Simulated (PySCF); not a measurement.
C₃H₃BrF₂, SMILES C/C(F)=C(\F)Br.

Coordinates come from a B3LYP-D3(BJ)/def2-SVP optimisation.

Computed with TDDFT-PBE/def2-SVPD run with PySCF.

Vertical excitations. Isolated molecule, no solvent. State labels are in the subgroup Cs.

```json
[
 {"state": "S1", "symmetry": "A\"", "energy (eV)": "4.75", "λ (nm)": "261", "f": "0.000", "main pairs": "HOMO→LUMO 100 %"},
 {"state": "S2", "symmetry": "A\"", "energy (eV)": "5.82", "λ (nm)": "213", "f": "0.004", "main pairs": "HOMO→LUMO+2 100 %"},
 {"state": "S3", "symmetry": "A'", "energy (eV)": "6.28", "λ (nm)": "198", "f": "0.311", "main pairs": "HOMO→LUMO+1 79 %"},
 {"state": "S4", "symmetry": "A'", "energy (eV)": "6.53", "λ (nm)": "190", "f": "0.037", "main pairs": "HOMO−1→LUMO 94 %"},
 {"state": "S5", "symmetry": "A\"", "energy (eV)": "6.54", "λ (nm)": "190", "f": "0.000", "main pairs": "HOMO→LUMO+3 96 %"},
 {"state": "S6", "symmetry": "A\"", "energy (eV)": "6.58", "λ (nm)": "188", "f": "0.000", "main pairs": "HOMO−1→LUMO+1 100 %"},
 {"state": "S7", "symmetry": "A\"", "energy (eV)": "6.67", "λ (nm)": "186", "f": "0.006", "main pairs": "HOMO→LUMO+4 97 %"},
 {"state": "S8", "symmetry": "A\"", "energy (eV)": "7.02", "λ (nm)": "177", "f": "0.002", "main pairs": "HOMO−2→LUMO 98 %"},
 {"state": "S9", "symmetry": "A\"", "energy (eV)": "7.28", "λ (nm)": "170", "f": "0.005", "main pairs": "HOMO→LUMO+5 100 %"},
 {"state": "S10", "symmetry": "A'", "energy (eV)": "7.31", "λ (nm)": "170", "f": "0.003", "main pairs": "HOMO→LUMO+6 98 %"},
 {"state": "T1", "symmetry": "A'", "energy (eV)": "4.13", "λ (nm)": "300", "f": "0", "main pairs": "HOMO→LUMO+1 98 %"},
 {"state": "T2", "symmetry": "A\"", "energy (eV)": "4.30", "λ (nm)": "289", "f": "0", "main pairs": "HOMO→LUMO 100 %"},
 {"state": "T3", "symmetry": "A\"", "energy (eV)": "5.72", "λ (nm)": "217", "f": "0", "main pairs": "HOMO→LUMO+2 99 %"},
 {"state": "T4", "symmetry": "A'", "energy (eV)": "5.81", "λ (nm)": "213", "f": "0", "main pairs": "HOMO−1→LUMO 100 %"}
]
```
Triplets are in the Tamm–Dancoff approximation, which puts them higher than full response would, so one can lie above its singlet here.
